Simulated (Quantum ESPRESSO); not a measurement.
# Collinear magnetic orders of KCo2As2 with Quantum ESPRESSO

Does KCo2As2 prefer parallel or opposed moments, or none?

Method: PBE; plane waves with GBRV 1.5 PBE potentials, no spin-orbit coupling, in Quantum ESPRESSO 7.5.

## 1. The starting structure

Symmetry: I4/mmm, No. 139, tetragonal system. The conventional cell has a = 3.740 Å, b = 3.740 Å, c = 13.640 Å, α = 90.00°, β = 90.00°, γ = 90.00°. Nearest to K lie 8 As at 3.37 Å and 4 K at 3.74 Å. Nearest to Co lie 4 As at 2.29 Å. Nearest to As lie 4 Co at 2.29 Å and 4 K at 3.37 Å. Farther neighbours are not listed.

The cell comes from Materials Project 2023-11-01, a database of computed structures, and need not be the stable phase.

## 2. Start 1: ferro ++

The signs are those of the starting moments on the seeded atoms, the atoms that are given a moment.

pw.in

```
&CONTROL
  calculation = 'scf'
  prefix = 'pwscf'
  outdir = './tmp'
  pseudo_dir = './pseudo'
  disk_io = 'nowf'
/
&SYSTEM
  ibrav = 0
  celldm(1) = 8
  nat = 5
  ntyp = 3
  ecutwfc = 40
  ecutrho = 280
  nbnd = 38
  occupations = 'smearing'
  smearing = 'fd'
  degauss = 0.00367493
  nspin = 2
  starting_magnetization(1) = 0
  starting_magnetization(2) = 0.1176
  starting_magnetization(3) = 0
/
&ELECTRONS
  conv_thr = 1d-08
  electron_maxstep = 150
  mixing_beta = 0.3
/
ATOMIC_SPECIES
K      39.0983 k_pbe_v1.4.uspp.F.UPF
Co     58.9332 co_pbe_v1.2.uspp.F.UPF
As     74.9216 as_pbe_v1.uspp.F.UPF
CELL_PARAMETERS alat
  -0.4417161810996    0.4417161810996    1.6109695193512
   0.4417161810996   -0.4417161810996    1.6109695193512
   0.4417161810996    0.4417161810996   -1.6109695193512
ATOMIC_POSITIONS crystal
K       0.0000000000    0.0000000000    0.0000000000
Co      0.7500000000    0.2500000000    0.5000000000
Co      0.2500000000    0.7500000000    0.5000000000
As      0.3465498600    0.3465498600    0.0000000000
As      0.6534501400    0.6534501400    0.0000000000
K_POINTS automatic
12 12 12 0 0 0
```

On the command line:

```
$ OMP_NUM_THREADS=1 mpirun -n 8 pw.x -nk 8 -in pw.in > pw.out
```

The program printed:

```text
Program PWSCF v.7.5 starts

     Message from routine setup:
     using ibrav=0 with symmetry is DISCOURAGED, use correct ibrav instead

     K-points division:     npool     =       8
     Subspace diagonalization in iterative solution of the eigenvalue problem:

     G-vector sticks info
     --------------------
     sticks:   dense  smooth     PW     G-vecs:    dense   smooth      PW
     Sum        2863    1631    583                50965    21991    4783

     Using Slab Decomposition

     bravais-lattice index     =            0
     lattice parameter (alat)  =       8.0000  a.u.
     unit-cell volume          =     643.7302 (a.u.)^3
     number of atoms/cell      =            5
     number of atomic types    =            3
     number of electrons       =        53.00
     number of Kohn-Sham states=           38
     kinetic-energy cutoff     =      40.0000  Ry
     charge density cutoff     =     280.0000  Ry
     scf convergence threshold =      1.0E-08
     mixing beta               =       0.3000
     number of iterations used =            8  plain     mixing
     Exchange-correlation= SLA  PW   PBE  PBE
                           (   1   4   3   4   0   0   0)

     celldm(1)=   8.000000  celldm(2)=   0.000000  celldm(3)=   0.000000
     celldm(4)=   0.000000  celldm(5)=   0.000000  celldm(6)=   0.000000

     crystal axes: (cart. coord. in units of alat)
               a(1) = (  -0.441716   0.441716   1.610970 )
               a(2) = (   0.441716  -0.441716   1.610970 )
               a(3) = (   0.441716   0.441716  -1.610970 )

     reciprocal axes: (cart. coord. in units 2 pi/alat)
               b(1) = ( -0.000000  1.131949  0.310372 )
               b(2) = (  1.131949 -0.000000  0.310372 )
               b(3) = (  1.131949  1.131949  0.000000 )

     PseudoPot. # 1 for K  read from file:
     k_pbe_v1.4.uspp.F.UPF
     Pseudo is Ultrasoft + core correction, Zval =  9.0
     Generated by new atomic code, or converted to UPF format
     Using radial grid of  841 points,  6 beta functions with:
                l(1) =   0
                l(2) =   0
                l(3) =   1
                l(4) =   1
                l(5) =   2
                l(6) =   2
     Q(r) pseudized with  6 coefficients,  rinner =    1.500   1.500   1.500
                                                       1.500   1.500

     PseudoPot. # 2 for Co read from file:
     co_pbe_v1.2.uspp.F.UPF
     Pseudo is Ultrasoft + core correction, Zval = 17.0
     Generated by new atomic code, or converted to UPF format
     Using radial grid of  863 points,  6 beta functions with:
                l(1) =   0
                l(2) =   0
                l(3) =   1
                l(4) =   1
                l(5) =   2
                l(6) =   2
     Q(r) pseudized with  8 coefficients,  rinner =    1.200   1.200   1.200
                                                       1.200   1.200

     PseudoPot. # 3 for As read from file:
     as_pbe_v1.uspp.F.UPF
     Pseudo is Ultrasoft + core correction, Zval =  5.0
     Generated by new atomic code, or converted to UPF format
     Using radial grid of  875 points,  6 beta functions with:
                l(1) =   0
                l(2) =   0
                l(3) =   1
                l(4) =   1
                l(5) =   2
                l(6) =   2
     Q(r) pseudized with  8 coefficients,  rinner =    1.300   1.300   1.300
                                                       1.300   1.300

     atomic species   valence    mass     pseudopotential
     K                 9.00    39.09830     K ( 1.00)
     Co               17.00    58.93320     Co( 1.00)
     As                5.00    74.92160     As( 1.00)

     Starting magnetic structure
     atomic species   magnetization
     K               0.000
     Co              0.118
     As              0.000

     16 Sym. Ops., with inversion, found

   Cartesian axes

     site n.     atom                  positions (alat units)
         1        K      tau(   1) = (   0.0000000   0.0000000   0.0000000  )
         2        Co     tau(   2) = (   0.0000000   0.4417162   0.8054848  )
         3        Co     tau(   3) = (   0.4417162   0.0000000   0.8054848  )
         4        As     tau(   4) = (   0.0000000  -0.0000000   1.1165625  )
         5        As     tau(   5) = (  -0.0000000  -0.0000000   2.1053765  )

     number of k points=   163  Fermi-Dirac smearing, width (Ry)=  0.0037

     Number of k-points >= 100: set verbosity='high' to print them.

     Dense  grid:    50965 G-vectors     FFT dimensions: (  75,  75,  75)

     Smooth grid:    21991 G-vectors     FFT dimensions: (  60,  60,  60)

     Check: negative core charge=   -0.000012
     Generating pointlists ...
     new r_m :   0.3286 (alat units)  2.6290 (a.u.) for type    1
     new r_m :   0.2229 (alat units)  1.7829 (a.u.) for type    2
     new r_m :   0.2229 (alat units)  1.7829 (a.u.) for type    3

     Initial potential from superposition of free atoms

     starting charge      50.4961, renormalised to      53.0000
     Starting wfcs are   42 randomized atomic wfcs

     Self-consistent Calculation

     iteration #  1     ecut=    40.00 Ry     beta= 0.30
     Davidson diagonalization with overlap
     ethr =  1.00E-02,  avg # of iterations =  6.3

     total energy              =    -722.10097093 Ry
     estimated scf accuracy    <      34.04584893 Ry

     total magnetization       =     2.09 Bohr mag/cell
     absolute magnetization    =     2.43 Bohr mag/cell

     iteration #  2     ecut=    40.00 Ry     beta= 0.30
     Davidson diagonalization with overlap
     ethr =  1.00E-02,  avg # of iterations =  3.5

     total energy              =    -733.37025621 Ry
     estimated scf accuracy    <      37.15123112 Ry

     total magnetization       =     0.14 Bohr mag/cell
     absolute magnetization    =     0.21 Bohr mag/cell

     iteration #  3     ecut=    40.00 Ry     beta= 0.30
     Davidson diagonalization with overlap
     ethr =  1.00E-02,  avg # of iterations =  2.0

     total energy              =    -733.26479726 Ry
     estimated scf accuracy    <       5.93717736 Ry

     total magnetization       =     0.52 Bohr mag/cell
     absolute magnetization    =     0.79 Bohr mag/cell

     [... further iterations left out ...]

     iteration # 15     ecut=    40.00 Ry     beta= 0.30
     Davidson diagonalization with overlap
     ethr =  3.35E-09,  avg # of iterations =  5.6

     total energy              =    -734.64203459 Ry
     estimated scf accuracy    <       0.00000334 Ry

     total magnetization       =    -0.00 Bohr mag/cell
     absolute magnetization    =     0.00 Bohr mag/cell

     iteration # 16     ecut=    40.00 Ry     beta= 0.30
     Davidson diagonalization with overlap
     ethr =  3.35E-09,  avg # of iterations =  2.3

     total energy              =    -734.64203519 Ry
     estimated scf accuracy    <       0.00000155 Ry

     total magnetization       =     0.00 Bohr mag/cell
     absolute magnetization    =     0.00 Bohr mag/cell

     iteration # 17     ecut=    40.00 Ry     beta= 0.30
     Davidson diagonalization with overlap
     ethr =  2.93E-09,  avg # of iterations =  1.5

     total energy              =    -734.64203557 Ry
     estimated scf accuracy    <       0.00000003 Ry

     total magnetization       =     0.00 Bohr mag/cell
     absolute magnetization    =     0.00 Bohr mag/cell

     iteration # 18     ecut=    40.00 Ry     beta= 0.30
     Davidson diagonalization with overlap
     ethr =  6.32E-11,  avg # of iterations =  6.8

     Magnetic moment per site  (integrated on atomic sphere of radius R)
     atom   1 (R=0.329)  charge=  8.0610  magn=  0.0000
     atom   2 (R=0.223)  charge= 15.2326  magn=  0.0001
     atom   3 (R=0.223)  charge= 15.2326  magn=  0.0001
     atom   4 (R=0.223)  charge=  2.3431  magn=  0.0000
     atom   5 (R=0.223)  charge=  2.3431  magn=  0.0000

     End of self-consistent calculation

     Number of k-points >= 100: set verbosity='high' to print the bands.

     the Fermi energy is     9.5588 ev

!    total energy              =    -734.64203562 Ry
     estimated scf accuracy    <          5.8E-09 Ry
     smearing contrib. (-TS)   =      -0.00139850 Ry
     internal energy E=F+TS    =    -734.64063712 Ry

     The total energy is F=E-TS. E is the sum of the following terms:
     one-electron contribution =    -678.06109822 Ry
     hartree contribution      =     359.18614914 Ry
     xc contribution           =    -137.80271071 Ry
     ewald contribution        =    -277.96297733 Ry

     total magnetization       =     0.00 Bohr mag/cell
     absolute magnetization    =     0.00 Bohr mag/cell

     convergence has been achieved in  18 iterations

=------------------------------------------------------------------------------=
   JOB DONE.
=------------------------------------------------------------------------------=
```

It took 7 min on 8 MPI ranks of Arm Neoverse V1, shared host; peak memory 2 GiB; 56 min of CPU time.

Spin moment in the atom's sphere by atom:

```tsv
atom	spin moment in the atom's sphere (μB)
K1	0.0000
Co2	0.0001
Co3	0.0001
As4	0.0000
As5	0.0000
```

Read from the output:

| Quantity | Value |
| --- | --- |
| smearing term TS | 0.01903 eV |
| magnetization | 0 μB |
| absolute magnetization | 0 μB |
| final state | non-magnetic |

## 3. Run 2 (antiferro +−)

Edit pw.in of step 2 so:

```diff
@@ -11,6 +11,6 @@
   nat = 5
-  ntyp = 3
+  ntyp = 4
   ecutwfc = 40
   ecutrho = 280
-  nbnd = 38
+  nbnd = 36
   occupations = 'smearing'
@@ -21,3 +21,4 @@
   starting_magnetization(2) = 0.1176
-  starting_magnetization(3) = 0
+  starting_magnetization(3) = -0.1176
+  starting_magnetization(4) = 0
 /
@@ -30,3 +31,4 @@
 K      39.0983 k_pbe_v1.4.uspp.F.UPF
-Co     58.9332 co_pbe_v1.2.uspp.F.UPF
+Co1    58.9332 co_pbe_v1.2.uspp.F.UPF
+Co2    58.9332 co_pbe_v1.2.uspp.F.UPF
 As     74.9216 as_pbe_v1.uspp.F.UPF
@@ -38,4 +40,4 @@
 K       0.0000000000    0.0000000000    0.0000000000
-Co      0.7500000000    0.2500000000    0.5000000000
-Co      0.2500000000    0.7500000000    0.5000000000
+Co1     0.7500000000    0.2500000000    0.5000000000
+Co2     0.2500000000    0.7500000000    0.5000000000
 As      0.3465498600    0.3465498600    0.0000000000
```

The program printed:

```text
[banner, memory and clock lines left out]
Program PWSCF v.7.5 starts

     Message from routine setup:
     using ibrav=0 with symmetry is DISCOURAGED, use correct ibrav instead

     bravais-lattice index     =            0
     lattice parameter (alat)  =       8.0000  a.u.
     unit-cell volume          =     643.7302 (a.u.)^3
     number of atoms/cell      =            5
     number of atomic types    =            4
     number of electrons       =        53.00
     number of Kohn-Sham states=           36
     kinetic-energy cutoff     =      40.0000  Ry
     charge density cutoff     =     280.0000  Ry
     scf convergence threshold =      1.0E-08
     mixing beta               =       0.3000
     number of iterations used =            8  plain     mixing
     Exchange-correlation= SLA  PW   PBE  PBE
                           (   1   4   3   4   0   0   0)

     celldm(1)=   8.000000  celldm(2)=   0.000000  celldm(3)=   0.000000
     celldm(4)=   0.000000  celldm(5)=   0.000000  celldm(6)=   0.000000

     crystal axes: (cart. coord. in units of alat)
               a(1) = (  -0.441716   0.441716   1.610970 )
               a(2) = (   0.441716  -0.441716   1.610970 )
               a(3) = (   0.441716   0.441716  -1.610970 )

     reciprocal axes: (cart. coord. in units 2 pi/alat)
               b(1) = ( -0.000000  1.131949  0.310372 )
               b(2) = (  1.131949 -0.000000  0.310372 )
               b(3) = (  1.131949  1.131949  0.000000 )

     PseudoPot. # 1 for K  read from file:
     k_pbe_v1.4.uspp.F.UPF
     Pseudo is Ultrasoft + core correction, Zval =  9.0

     PseudoPot. # 2 for Co read from file:
     co_pbe_v1.2.uspp.F.UPF
     Pseudo is Ultrasoft + core correction, Zval = 17.0

     PseudoPot. # 3 for Co read from file:
     co_pbe_v1.2.uspp.F.UPF
     Pseudo is Ultrasoft + core correction, Zval = 17.0

     PseudoPot. # 4 for As read from file:
     as_pbe_v1.uspp.F.UPF
     Pseudo is Ultrasoft + core correction, Zval =  5.0

     atomic species   valence    mass     pseudopotential
     K                 9.00    39.09830     K ( 1.00)
     Co1              17.00    58.93320     Co( 1.00)
     Co2              17.00    58.93320     Co( 1.00)
     As                5.00    74.92160     As( 1.00)

     Starting magnetic structure
     atomic species   magnetization
     K               0.000
     Co1             0.118
     Co2            -0.118
     As              0.000

      8 Sym. Ops. (no inversion) found

   Cartesian axes

     site n.     atom                  positions (alat units)
         1        K      tau(   1) = (   0.0000000   0.0000000   0.0000000  )
         2        Co1    tau(   2) = (   0.0000000   0.4417162   0.8054848  )
         3        Co2    tau(   3) = (   0.4417162   0.0000000   0.8054848  )
         4        As     tau(   4) = (   0.0000000  -0.0000000   1.1165625  )
         5        As     tau(   5) = (  -0.0000000  -0.0000000   2.1053765  )

     number of k points=   163  Fermi-Dirac smearing, width (Ry)=  0.0037

     Number of k-points >= 100: set verbosity='high' to print them.

     Dense  grid:    50965 G-vectors     FFT dimensions: (  75,  75,  75)

     Smooth grid:    21991 G-vectors     FFT dimensions: (  60,  60,  60)

     Check: negative core charge=   -0.000012
     Generating pointlists ...
     new r_m :   0.3286 (alat units)  2.6290 (a.u.) for type    1
     new r_m :   0.2229 (alat units)  1.7829 (a.u.) for type    2
     new r_m :   0.2229 (alat units)  1.7829 (a.u.) for type    3
     new r_m :   0.2229 (alat units)  1.7829 (a.u.) for type    4

     Initial potential from superposition of free atoms

     starting charge      50.4961, renormalised to      53.0000
     Starting wfcs are   42 randomized atomic wfcs

     Self-consistent Calculation

     iteration #  1     ecut=    40.00 Ry     beta= 0.30
     Davidson diagonalization with overlap
     ethr =  1.00E-02,  avg # of iterations =  5.9

     total energy              =    -722.04058284 Ry
     estimated scf accuracy    <      34.14071097 Ry

     total magnetization       =     0.01 Bohr mag/cell
     absolute magnetization    =     2.27 Bohr mag/cell

     iteration #  2     ecut=    40.00 Ry     beta= 0.30
     Davidson diagonalization with overlap
     ethr =  1.00E-02,  avg # of iterations =  3.5

     total energy              =    -733.37289346 Ry
     estimated scf accuracy    <      37.24956568 Ry

     total magnetization       =     0.00 Bohr mag/cell
     absolute magnetization    =     0.22 Bohr mag/cell

     [... further iterations left out ...]

     iteration # 21     ecut=    40.00 Ry     beta= 0.30
     Davidson diagonalization with overlap
     ethr =  3.99E-11,  avg # of iterations =  7.6

     total energy              =    -734.64203559 Ry
     estimated scf accuracy    <       0.00000003 Ry

     total magnetization       =     0.00 Bohr mag/cell
     absolute magnetization    =     0.00 Bohr mag/cell

     iteration # 22     ecut=    40.00 Ry     beta= 0.30
     Davidson diagonalization with overlap
     ethr =  3.99E-11,  avg # of iterations =  3.0

     Magnetic moment per site  (integrated on atomic sphere of radius R)
     atom   1 (R=0.329)  charge=  8.0610  magn= -0.0000
     atom   2 (R=0.223)  charge= 15.2325  magn=  0.0002
     atom   3 (R=0.223)  charge= 15.2325  magn= -0.0002
     atom   4 (R=0.223)  charge=  2.3431  magn= -0.0000
     atom   5 (R=0.223)  charge=  2.3431  magn= -0.0000

     End of self-consistent calculation

     Number of k-points >= 100: set verbosity='high' to print the bands.

     the Fermi energy is     9.5588 ev

!    total energy              =    -734.64203562 Ry
     estimated scf accuracy    <          2.4E-09 Ry
     smearing contrib. (-TS)   =      -0.00139842 Ry
     internal energy E=F+TS    =    -734.64063720 Ry

     The total energy is F=E-TS. E is the sum of the following terms:
     one-electron contribution =    -678.05846659 Ry
     hartree contribution      =     359.18328222 Ry
     xc contribution           =    -137.80247549 Ry
     ewald contribution        =    -277.96297733 Ry

     total magnetization       =     0.00 Bohr mag/cell
     absolute magnetization    =     0.00 Bohr mag/cell

     convergence has been achieved in  22 iterations
```

Elapsed: 7.8 min, on 8 MPI ranks; peak memory 2.2 GiB.

Spin moment in the atom's sphere by atom:

```tsv
atom	spin moment in the atom's sphere (μB)
K1	0.0000
Co2	0.0002
Co3	-0.0002
As4	0.0000
As5	0.0000
```

Read from the output:

```yaml
smearing_term_ts: 0.01903 eV
magnetization: 0 μB
absolute_magnetization: 0 μB
final_state: non-magnetic
```

[end of part 1 of 2]

[Logs and program files are shortened in this print: banners, set-up blocks, solver, clock and traceback lines can be left out without a mark of their own.]

[Logs are printed without paths, hosts, clocks, repeated set-up lines and the standing remarks that a program may print on its own settings, such as how far it seeks lower states.]

[Hosts, paths, dates, database ids (printed as entryN), source tags and the programs' standing remarks are cut or masked in the printed files.]

[Where a cell is said to come from a database of computed structures, the database is the Materials Project.]
